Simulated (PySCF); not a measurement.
Gas-phase reaction: GeCl3 + Ge2H6 + 3 N → 3 GeHCl + 3 NH

Computed with PySCF and rigid-rotor harmonic-oscillator thermochemistry at 1 bar. † marks an energy on the PBE0/def2-TZVP geometry and frequencies; other levels use their own. MP2 freezes the core. 6-31G* has spherical d functions here. Open shells (unrestricted): GeCl3 (multiplicity 2), N (multiplicity 4), NH (multiplicity 3); the rest are closed-shell singlets. B3LYP is the form with VWN-RPA correlation. Ge: all electrons, no relativistic terms. GeCl3, GeHCl: computed as isolated molecules; such fragments, hydroxides, amides, oligomers or adducts are transient or little studied in the gas. MP2 isn't extrapolated to the basis-set limit.

MP2/def2-TZVPP† gives ΔH°(298 K) = 9 kJ.

What do PBE/def2-SVP, ωB97M-V/def2-TZVP†, B3LYP/6-31G* give?

PBE/def2-SVP: -160 kJ; ωB97M-V/def2-TZVP†: -122 kJ; B3LYP/6-31G*: -164 kJ. For scale, ΔH°(298 K) is 9 kJ at this level, -122 kJ at ωB97M-V/def2-TZVP†, and runs from -253 to 186 kJ over the 18 levels computed.
